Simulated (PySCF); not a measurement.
Gas-phase reaction: 2 GaCl₃ + GaH₃ ⇌ 3 GaCl + 3 HCl

Computed with PySCF and rigid-rotor harmonic-oscillator thermochemistry at 1 bar. † marks an energy on the PBE0/def2-TZVP geometry and frequencies; other levels use their own. MP2 freezes the core. All species are closed-shell singlets. Ga: all electrons, no relativistic terms. GaH₃: computed as isolated molecules; such fragments, hydroxides, amides, oligomers or adducts are transient or little studied in the gas. MP2 isn't extrapolated to the basis-set limit.

```csv
level,"ΔH°(298 K), kJ"
BLYP/def2-TZVP†,?
M06-2X/def2-TZVP†,312
MP2/def2-SVP†,376
PBE/def2-SVP,264
PBE/def2-TZVP†,?
PBE0/def2-QZVP†,?
PBE0/def2-SVP†,306
r2SCAN/def2-TZVP†,?
```

Question: What belongs in the gaps?

Answer: 
- BLYP/def2-TZVP†, ΔH°(298 K), kJ: 141
- PBE/def2-TZVP†, ΔH°(298 K), kJ: 228
- PBE0/def2-QZVP†, ΔH°(298 K), kJ: 267
- r2SCAN/def2-TZVP†, ΔH°(298 K), kJ: 319
